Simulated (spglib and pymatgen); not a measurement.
## Dy4Zn5Ge6 in Cmc2₁

```cif
data_Dy16Ge24Zn20
_chemical_formula_sum 'Dy16 Zn20 Ge24'
_space_group_name_H-M_alt 'Cmc21'
_space_group_IT_number 36
_space_group_name_Hall 'C 2c -2'
_cell_length_a 4.32651
_cell_length_b 18.50528
_cell_length_c 15.19275
_cell_angle_alpha 90.000
_cell_angle_beta 90.000
_cell_angle_gamma 90.000
loop_
_space_group_symop_operation_xyz
  'x, y, z'
  '-x, -y, z+1/2'
  '-x, y, z'
  'x, -y, z+1/2'
  'x+1/2, y+1/2, z'
  '-x+1/2, -y+1/2, z+1/2'
  '-x+1/2, y+1/2, z'
  'x+1/2, -y+1/2, z+1/2'
loop_
_atom_site_label
_atom_site_type_symbol
_atom_site_symmetry_multiplicity
_atom_site_Wyckoff_symbol
_atom_site_fract_x
_atom_site_fract_y
_atom_site_fract_z
_atom_site_occupancy
Dy1 Dy 4 a 0.00000 0.01940 0.73700 1
Dy2 Dy 4 a 0.00000 0.17560 0.18130 1
Dy3 Dy 4 a 0.00000 0.16750 0.54060 1
Dy4 Dy 4 a 0.00000 0.03270 0.99950 1
Zn1 Zn 4 a 0.00000 0.65390 0.01070 1
Zn2 Zn 4 a 0.00000 0.69980 0.36120 1
Zn3 Zn 4 a 0.00000 0.35140 0.21730 1
Zn4 Zn 4 a 0.00000 0.15080 0.86400 1
Zn5 Zn 4 a 0.00000 0.56520 0.42260 1
Ge1 Ge 4 a 0.00000 0.22940 0.00280 1
Ge2 Ge 4 a 0.00000 0.56920 0.14390 1
Ge3 Ge 4 a 0.00000 0.22440 0.72190 1
Ge4 Ge 4 a 0.00000 0.44060 0.09110 1
Ge5 Ge 4 a 0.00000 0.43300 0.36580 1
Ge6 Ge 4 a 0.00000 0.11100 0.35410 1
```

Do the factor-group analysis of the Γ-point phonons.

Point group mm2, 30 atoms in the primitive cell, 90 modes. Γ = 30A1 + 15A2 + 15B1 + 30B2. Acoustic: A1 + B1 + B2. IR active: 29A1 + 14B1 + 29B2. Raman active: 29A1 + 15A2 + 14B1 + 29B2. Silent: none. (Labels as in phonopy's character tables, standard setting.)…

Structure: Materials Project mp-1194035, relaxed with DFT. (spglib and pymatgen; tolerance 0.01 Å.)
